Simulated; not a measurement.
Reaction (SMILES): FC(F)(F)Br [bromo(trifluoro)methane] → F atom + F[C](F)Br (the C-F bond at the site shown breaks; other sites are not compared here)
Each molecule is optimised on its own at B3LYP-D3(BJ)/def2-TZVP.
Geometry of the first species:
```
C
F 1 1.3292
F 1 1.3292 2 108.76
F 1 1.3292 2 108.76 3 -118.30
Br 1 1.9489 2 110.17 3 120.85
```

Wanted: bond dissociation energy (electronic energy difference), in eV. Correlated levels leave the core frozen unless marked. Open shells are spin-unrestricted. Spin-orbit coupling is left out. Frozen are the shells of the preceding noble gas and the d and f shells that filled before the atom's block. No relativistic terms. CBS(X,Y): correlation extrapolated as X^-3; Hartree-Fock from the larger set. [CCSD(T)-MP2]/basis is that difference in the basis named.

RI-MP2/CBS(cc-pVTZ,cc-pVQZ)+[CCSD(T)-MP2]/cc-pVTZ gives 5.41 eV.

Task: Another calculation gave 5.17 eV. Which level was it?
A. HSE06/def2-TZVPD
B. wB97M-V/def2-TZVPD
C. BHLYP/def2-TZVPD
D. B3LYP/def2-TZVPD

Result: A, HSE06/def2-TZVPD. The others give 5.06 (B3LYP), 5.38 (wB97M-V), 4.81 (BHLYP) eV.
